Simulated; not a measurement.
A self-consistent single point of ScAu₂ (P1, 3 atoms in the cell) with the unnamed code

Method: LDA (PW92), PAW files made with PBE (plane waves; the unnamed code).

The input file:

Input for the unnamed code:
```yaml
# ScAu2
crystal:
  lattice:
    - [-1.772095, 1.772095, 4.388505]
    - [1.772095, -1.772095, 4.388505]
    - [1.772095, 1.772095, -4.388505]
  atoms:
    - { symbol: Sc, position: [0.002826, 0.004337, 0.005505] }
    - { symbol: Au, position: [0.657580, 0.661213, -0.000903] }
    - { symbol: Au, position: [0.339593, 0.334450, -0.004602] }
kpoints:
  mp_grid: { grid: [6, 6, 7] }
hamiltonian:
  xc: lda
  pseudopotentials: { paw: { folder: ./paw }, kind: paw }
scf:
  occupations: { method: fermi_dirac, width: 0.1 }
output:
  forces: true
  eigenvalues: true
  stress: true
```

Output, abridged:

```
WARN basis.ecutwfc = 420 eV, the default
WARN dft: RAYON_NUM_THREADS=1 ignored (pool sized by the plan → 1); use --threads N
basis.fft_grid_basis auto: the FFT boxes are laid along the combinations [[1, 0, 1], [0, 1, 1], [0, 0, 1]] of the cell's own vectors, 3.544, 3.544 and 5.054 Å …
Pseudopotentials: kind: paw
Pseudopotential: Sc, paw, valence charge 11
Pseudopotential: Au, paw, valence charge 19
Crystal: 3 atoms, lattice volume = 55.125 Å³
Basis set: ecut = 420 eV, 1079 PW (Γ), FFT grids on a1+a3, a2+a3, a3
Bands: 30, of which v1, the nominal top of the filled ones, is band 25 counted from 1 (24 counted from 0)
Symmetry: 1 space group operations
Space group: P1 (ITA 1), of the structure as read, at distance tolerance 3.8e-5 Å
k-points: 128 of 252 (time reversal used)
PAW frozen core: Sc, regenerated for the run's functional, and the local potential with it
PAW frozen core: Au, regenerated for the run's functional, and the local potential with it
Initial density: superposition of atomic densities (chi_scale 0.1, normalization cell, long waves kept (reshape's long-wave potential 0.00 eV rms))
Initial wavefunctions: pseudopotential atomic-orbital guess
Eigensolver: davidson
Functional: x = slater, c = lda
SCF iter   1: F=—  HF=-27836.074013 eV  |F-HF|=—  |Δ(HF+E_count)|=         —  Δρ=3.66e-1  dr2=1.52e2  ethr=3.10e-3  ⟨swp⟩=4.1  Hψ=12188  notcnv=0
all-band conjugate gradients solve this SCF's bands
preconditioner: auto → Kerker (q_TF=auto, 2.675 Å⁻¹)
SCF iter   2: F=—  HF=-27829.793040 eV  |F-HF|=—  |Δ(HF+E_count)|=    6.28e0  Δρ=2.06e-1  dr2=5.12e1  ethr=3.10e-3  ⟨swp⟩=2.1  Hψ=7132  notcnv=0
SCF iter   3: F=—  HF=-27825.953027 eV  |F-HF|=—  |Δ(HF+E_count)|=    3.84e0  Δρ=9.21e-2  dr2=1.06e1  ethr=3.10e-3  ⟨swp⟩=2.7  Hψ=6390  notcnv=0
SCF iter   4: F=—  HF=-27824.758531 eV  |F-HF|=—  |Δ(HF+E_count)|=    1.19e0  Δρ=3.95e-2  dr2=1.89e0  ethr=3.10e-3  ⟨swp⟩=2.0  Hψ=5392  notcnv=0
SCF iter   5: F=—  HF=-27824.477376 eV  |F-HF|=—  |Δ(HF+E_count)|=   2.81e-1  Δρ=1.81e-2  dr2=3.71e-1  ethr=3.10e-3  ⟨swp⟩=2.1  Hψ=4867  notcnv=0
SCF iter   6: F=—  HF=-27824.404245 eV  |F-HF|=—  |Δ(HF+E_count)|=   7.31e-2  Δρ=4.95e-3  dr2=2.53e-2  ethr=7.57e-4  ⟨swp⟩=2.2  Hψ=4991  notcnv=0
SCF iter   7: F=—  HF=-27824.398492 eV  |F-HF|=—  |Δ(HF+E_count)|=   5.75e-3  Δρ=7.00e-4  dr2=3.25e-4  ethr=5.16e-5  ⟨swp⟩=1.9  Hψ=4894  notcnv=0
SCF iter   8: F=—  HF=-27824.398418 eV  |F-HF|=—  |Δ(HF+E_count)|=   7.45e-5  Δρ=2.76e-4  dr2=9.32e-5  ethr=6.62e-7  ⟨swp⟩=2.0  Hψ=5990  notcnv=0
SCF iter   9: F=—  HF=-27824.398398 eV  |F-HF|=—  |Δ(HF+E_count)|=   2.01e-5  Δρ=9.56e-5  dr2=1.17e-5  ethr=1.90e-7  ⟨swp⟩=1.7  Hψ=3985  notcnv=0
SCF iter  10: F=—  HF=-27824.398395 eV  |F-HF|=—  |Δ(HF+E_count)|=   2.52e-6  Δρ=1.88e-5  dr2=3.94e-7  ethr=2.39e-8  ⟨swp⟩=1.9  Hψ=4154  notcnv=0
SCF iter  11: F=-27824.398395 eV  HF=-27824.398395 eV  |F-HF|=4.87e-9  |Δ(HF+E_count)|=   7.76e-8  Δρ=2.56e-6  dr2=5.85e-9  ethr=2.04e-10  ⟨swp⟩=5.3  Hψ=15665  notcnv=0
SCF 1 converged in 11 iterations: F = -27824.398395 eV  dr2 = 5.85e-9
SCF converged after 11 iterations
Free energy (F): -27824.398395 eV
Harris-Foulkes:  -27824.398395 eV  (|F-HF|=4.87e-9)
Internal energy: -27824.368082 eV  (E = F + TS)
E sigma→0 (E₀):  -27824.383238 eV
Entropy (-TS):   -0.030314 eV (-10.105 meV/atom)
Fermi energy:    16.763050 eV
--- Per-component energies (eV) ---
  E_band       = -668.460285
  E_kinetic    = 1362.216340
  E_local      = -4639.597463  (includes V_loc(G=0)·N_el)
  E_nonlocal   = 351.227661
  E_hartree    = 1930.869998
  E_xc         = -515.161437
  E_vxc        = -630.170097  (∫ρ·V_xc dr)
  E_paw        = -19837.658001  (= ΣΔE_a)
  E_vpaw       = -973.882443  (= ΣTr[D̂ρ^β])
  E_aug_tail   = 0.003047  (compensation charges beyond the density's cutoff)
  E_ewald      = -6477.618641
  E_core_change = 1.350415  (= ΣΔE_core)
  E_smearing   = -0.030314  (= −TS)
  E_closure    = -0.000000  (closes the sum)
  Σ components = -27824.398395   (vs F -27824.398395, Δ=0.00e0)
--- Forces (eV/Å), atoms counted from 1 ---
  atom   1  Sc    -0.09110156    -0.05213670    -0.05933507
  atom   2  Au    -0.00499153     0.04651386     0.31271877
  atom   3  Au     0.09609364     0.00562298    -0.25338846
  max |Σ_I F_I| component: 4.77e-6 eV/Å
--- Stress (GPa, compression-positive) ---
       -7.275292      -0.023909      -0.001023
       -0.023909      -7.255371       0.055512
       -0.001023       0.055512      -8.041468
  P = ⅓ Tr σ = -7.5240 GPa (-75.240 kbar)
  The stress holds the Pulay correction. Without it, at fixed plane waves, as pw.x and ABINIT print it: P = -7.5558 GPa
--- Band table (eV; the first three rows and the last of 128) ---
  k-point 0: bands = ["-89.4200", "-89.4037", "-40.6964", "-40.6203", "-40.6197", "-40.5821", "-40.5730", "-40.5719", "-32.5547", "-11.4416", "-11.4218", "-11.4177", "8.0562", "11.0744", "11.4946", "11.7371", "11.7406", "12.0574", "12.3746", [...]
  k-point 1: bands = ["-89.4197", "-89.4039", "-40.6950", "-40.6229", "-40.6185", "-40.5841", "-40.5761", "-40.5722", "-32.5515", "-11.4393", "-11.4379", "-11.4367", "8.6234", "11.2258", "11.3782", "11.5989", "11.8324", "11.8447", "12.2057", [...]
  k-point 2: bands = ["-89.4192", "-89.4043", "-40.6895", "-40.6288", "-40.6158", "-40.6039", "-40.5741", "-40.5681", "-32.5449", "-11.4784", "-11.4777", "-11.4287", "9.7800", "10.9134", "11.4790", "11.5576", "11.7468", "11.9788", "12.2240", [...]
  k-point 127: bands = ["-89.4189", "-89.4047", "-40.6635", "-40.6277", "-40.6228", "-40.6174", "-40.5674", "-40.5666", "-32.5525", "-11.4480", "-11.4253", "-11.4221", "9.8228", "10.4614", "10.6680", "10.8916", "11.6078", "11.8806", "11.9302", [...]
```

The run converged in 11 iterations.

The starting cell comes from a database of computed structures (which also holds hypothetical and non-ambient phases and stackings), without a prior relaxation at this level. Its atoms were displaced at random from the sites of space group no. 139. Spin-orbit coupling is off. With a pressure of about -8 GPa the cell is away from its equilibrium volume at this level. The unnamed code's pressure includes its estimate of the finite-basis (Pulay) stress.
